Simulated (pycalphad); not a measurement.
All values are pycalphad results on the COST 507 light-alloy database (1999) (1 atm), not direct measurements. The database dates from 1999; later assessments differ in places, in temperatures and in the compounds included. Amounts are mole fractions of atoms.

Question: Give the equilibrium state of Al-1.38Cu-0.37Li (at.%) at 477 °C.

Answer: fcc, fraction 0.999, with 1.3 Cu, 0.37 Li at.%; ALCU_THETA, fraction 0.001, with 32.3 Cu, no Li at.%.

Question: Give the equilibrium state of Al-1.38Cu-0.37Li (at.%) at 227 °C.

Answer: 
```
T = 500.00 K, P = 101325 Pa, N = 1 mol of atoms
G = -16405 J/mol, H = 4377 J/mol, S = 41.56 J/(mol K)  (SER reference)
chemical potentials (J/mol): Al -15586, Cu -62022, Li -63877
phase             fraction      x(Al)      x(Cu)      x(Li)
FCC_A1              0.9592     0.9983   0.000705   0.000965
ALCULI_TB           0.0347     0.6000     0.3200     0.0800
ALCU_THETA          0.0061     0.6674     0.3326       none
```

Database names, with the compositions (at.%) that they take in these runs: ALCU_THETA: Al 67 Cu 32; ALCULI_TB: Al 60 Cu 32 Li 8. FCC_A1 is fcc. An entry "none" or "no" means that the model of the phase leaves that element out.
